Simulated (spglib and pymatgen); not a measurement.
Film: HoCuSi, P6₃/mmc (No. 194), a = b = 4.1000 Å, c = 7.4720 Å, α = β = 90.00°, γ = 120.00°.

Substrate: ZnO, P6₃mc (No. 186), a = b = 3.2373 Å, c = 5.2221 Å, α = β = 90.00°, γ = 120.00°; face (001).

**Question.** Find a small coincidence cell for low-index faces of HoCuSi on ZnO (001), and its misfit.

**Answer.** One answer among several that fit: lattice matching after Zur and McGill, cells up to 250 Å², about 3 % in length and 1 % in angle, strain as put on the film; geometry alone, chemistry at the interface ignored.

| film face | film meshes | substrate meshes | area (Å²) | side 1 (Å) | side 2 (Å) | angle (°) | strain 1 (%) | strain 2 (%) |
|---|---|---|---|---|---|---|---|---|
| (001) | 12 | 19 | 172.5 | 14.11 | 14.11 | 60.0 | -0.6 | -0.6 |
| (100) | none | – | – | – | – | – | – | – |
| (110) | none | – | – | – | – | – | – | – |
| (101) | 7 | 25 | 226.9 | 16.19 | 16.19 | 60.0 | -2.2 | -2.3 |

ZnO: Structure: Materials Project mp-2133, relaxed with DFT.

The structure is the DFT-relaxed one (GGA, GGA+U or r2SCAN) of Materials Project entry mp-4476. Worked out with spglib and pymatgen to 0.01 Å.
